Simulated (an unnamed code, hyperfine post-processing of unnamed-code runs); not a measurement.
# From spin density to shift: 7Li in Li2VPHO5

A spin-polarised calculation (DFT, PBEsol+U, plane-wave PAW, default files (PAW set soft_2), collinear spin, scalar-relativistic; the unnamed code) with all V moments parallel (S = 1.5 each) puts a spin density ρ↑ − ρ↓ of 0.003463 e/Å³, counted along the moments, at one Li nucleus (4 V through links of 75 to 82° (4), 87° (1), 111° (1) and 154° (1)). Take g = 2, spin-only moments and Θ = 0 K (a pure Curie law); γ/2π of 7Li is 16.5483 MHz/T.

**Task.** Find the contact field, the hyperfine constant and the contact shift at 340 K and 250 K, supposing that the crystal is a paramagnet with these local moments at both.

1. A spin density ρ_s carries a moment density μB ρ_s, and the contact field is B_c = (2μ₀/3) μB ρ_s. For 1 e/Å³ that is 7.769 T, so B_c = 0.0269 T.

2. With H = A S·I summed over the ions, A = γB_c/(2πS) = 16.5483 × 0.0269 / 1.5 = 0.297 MHz.

3. In a field B0 the paramagnet reaches only a fraction of saturation, M/M_sat = g μB (S + 1) B0 / [3 k_B (T − Θ)]. At 340 K this is 3.2927e-03 per tesla, or 3.85 % at 11.7 T.

4. The shift is that fraction of B_c over B0, so B0 drops out: δ = 0.0269 × 3.2927e-03 × 10⁶ = 89 ppm at 340 K.

5. At 250 K it scales by (340 − Θ)/(250 − Θ) = 1.360, to 120 ppm.

6. The sign says that the spin at the nucleus is parallel to the V moments, as where half-filled orbitals delocalise onto the site. Over this level and the 2 others of the session's ladder with the same moment and an open gap (any hybrids aside), the field runs from 0.0100 to 0.0269 T. Orbital and pseudocontact parts are not included.

Measured cost of this study's runs, whether or not they are used above (unnamed code, Li2VPHO5, 20 atoms, cutoff 420 eV), all on 4 threads of Intel Xeon Platinum 8488C (Sapphire Rapids), shared host:

| run | level | k-mesh | runs | wall time |
| --- | --- | --- | --- | --- |
| relaxation of atoms and fields at the nuclei | PBEsol+U, spin-polarised | 4×4×3 | 1 | 1.9 min |
| SCF and fields at the nuclei | PBEsol+U, spin-polarised | 5×5×4 | 4 | 29 to 31 s each |
| SCF and fields at the nuclei | LDA+U, spin-polarised | 5×5×4 | 1 | 25 s |

[Hosts, paths, dates, database ids (printed as entryN), source tags and the programs' standing remarks are cut or masked in the printed files.]
